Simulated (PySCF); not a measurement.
Gas-phase reaction: 5 CH3SiH3 + 3 C3H4 (allene) ⇌ (CH3)2Si + 4 (CH3)3Si

Computed with PySCF and rigid-rotor harmonic-oscillator thermochemistry at 1 bar. † marks an energy on the PBE0/def2-TZVP geometry and frequencies; other levels use their own. 6-31G* has spherical d functions here. Open shells (unrestricted): (CH3)3Si (multiplicity 2); the rest are closed-shell singlets. B3LYP is the form with VWN-RPA correlation. No R ln 2 is added for the mirror-image form of (CH3)2Si. (CH3)2Si, (CH3)3Si: computed as isolated molecules; such fragments, hydroxides, amides, oligomers or adducts are transient or little studied in the gas. The harmonic model lacks anharmonicity and excited electronic states, which grow with temperature; levels with a mode under 35 cm⁻¹ are left out. Internal rotation in CH3SiH3, (CH3)2Si, (CH3)3Si is treated as a harmonic vibration of one conformer, which makes the entropy rough.

ΔH° and ΔS° at 298 K: B3LYP/6-31G* -125 kJ, -350 J/K; B3LYP/def2-TZVP† -87 kJ, -358 J/K; BLYP/def2-TZVP† -29 kJ, -358 J/K; HF/6-31G* -212 kJ, -356 J/K; M06-2X/def2-TZVP† -219 kJ, -358 J/K; PBE/def2-SVP -184 kJ, -353 J/K.

Q: With the heat capacities included, give log10 K (1 bar) at 800, 1000, 1600, 1800, 2000 K from B3LYP/6-31G*, B3LYP/def2-TZVP†, BLYP/def2-TZVP†, HF/6-31G*, M06-2X/def2-TZVP†, PBE/def2-SVP.

A: 
| T (K) | B3LYP/6-31G* | B3LYP/def2-TZVP† | BLYP/def2-TZVP† | HF/6-31G* | M06-2X/def2-TZVP† | PBE/def2-SVP |
|---|---|---|---|---|---|---|
| 800 | -9.6 | -12.5 | -16.3 | -4.3 | -3.9 | -5.9 |
| 1000 | -11.1 | -13.5 | -16.5 | -6.9 | -6.6 | -8.1 |
| 1600 | -13.2 | -14.8 | -16.7 | -10.7 | -10.5 | -11.3 |
| 1800 | -13.6 | -15.0 | -16.7 | -11.3 | -11.1 | -11.9 |
| 2000 | -13.8 | -15.1 | -16.6 | -11.8 | -11.7 | -12.3 |
